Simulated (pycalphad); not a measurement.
Computed with pycalphad from the COST 507 light-alloy database (1999), at 1 atm. The database dates from 1999; later assessments differ in places, in temperatures and in the compounds included. Amounts are mole fractions of atoms.

Task: Give the equilibrium state of Al-0.54Mn-0.73Fe (at.%) at 457 °C.

Result: FCC_A1, fraction 0.912, with 0.01 Mn, <0.01 Fe at.%; AL6MN, fraction 0.088, with 6.0 Mn, 8.3 Fe at.%.

Task: Give the equilibrium state of Al-0.54Mn-0.73Fe (at.%) at 577 °C.

Result: 
```
T = 850.00 K, P = 101325 Pa, N = 1 mol of atoms
G = -34237 J/mol, H = 13796 J/mol, S = 56.51 J/(mol K)  (SER reference)
chemical potentials (J/mol): Al -32976, Mn -126989, Fe -136177
phase             fraction      x(Al)      x(Mn)      x(Fe)
FCC_A1              0.9192     0.9992   0.000674   8.12e-05
AL6MN               0.0759     0.8571     0.0615     0.0813
AL13FE4             0.0049     0.7633     0.0226     0.2142
```

Database names, with the compositions (at.%) that they take in these runs: AL6MN: Al 86 Mn 6-8 Fe 7; AL13FE4: Al 76 Fe 21 Mn 2. FCC_A1 is fcc.
